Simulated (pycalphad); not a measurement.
**Freezing of Al-Sn-Zn alloys with rising Sn**

Computed with pycalphad from the COST 507 light-alloy database (1999), at 1 atm. These are 1990s assessments: newer ones move some temperatures and phases. Phase fractions are per mole of atoms.

Scheil-Gulliver runs (no diffusion in the solid, steps of 2 K) beside full equilibrium.

| alloy | liquidus (°C) | Scheil, half solid (°C) | Scheil, 80 % solid (°C) | Scheil, invariant end (°C) | liquid left at that end | equilibrium solidus (°C) |
|---|---|---|---|---|---|---|
| Al-6.411Sn-18.41Zn (wt.%) | 618 | 596 | 551 | 197 | 0.02 | 197 |
| Al-8.387Sn-18.11Zn (wt.%) | 615 | 592 | 544 | 197 | 0.03 | 197 |
| Al-12.19Sn-17.55Zn (wt.%) | 610 | 584 | 531 | 197 | 0.04 | 197 |
